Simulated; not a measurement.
Complexes with F (SMILES), at minima found by a random search and relaxed with B3LYP-D3(BJ)/def2-TZVP or GFN2-xTB; rigid monomers, counterpoise for basis-set methods; #1 marks a second minimum. Elements past Kr take the def2 small-core potentials, without spin–orbit coupling.

Comparison levels: MP2/CBS(aug-cc-pV(T+d)Z, aug-cc-pV(Q+d)Z) + ΔCCSD(T)/aug-cc-pV(D+d)Z for F[SiH2]F ··· F; MP2/CBS(aug-cc-pVDZ, aug-cc-pVTZ) + ΔCCSD(T)/aug-cc-pVDZ for C[Se]C ··· F, OB(O)O ··· F, C[O][GaH2] ··· F; MP2/CBS(aug-cc-pVTZ, aug-cc-pVQZ) + ΔCCSD(T)/aug-cc-pVDZ for OB(O)F ··· F; MP2/CBS(def2-TZVPPD, def2-QZVPPD) + ΔCCSD(T)/def2-TZVPPD for [SiH3][SeH] ··· F, [SnH4] ··· F, [Cl][BiH2] ··· F. Frozen inner cores. CBS: X⁻³ on the correlation energy.

Computed with the unnamed code.

For which system is the interaction energy -5.05 kcal/mol at its comparison level?
A) C[Se]C ··· F
B) OB(O)F ··· F
C) [SiH3][SeH] ··· F
D) F[SiH2]F ··· F

C, [SiH3][SeH] ··· F. The others have -7.31 (OB(O)F ··· F), -7.64 (C[Se]C ··· F), -3.87 (F[SiH2]F ··· F)
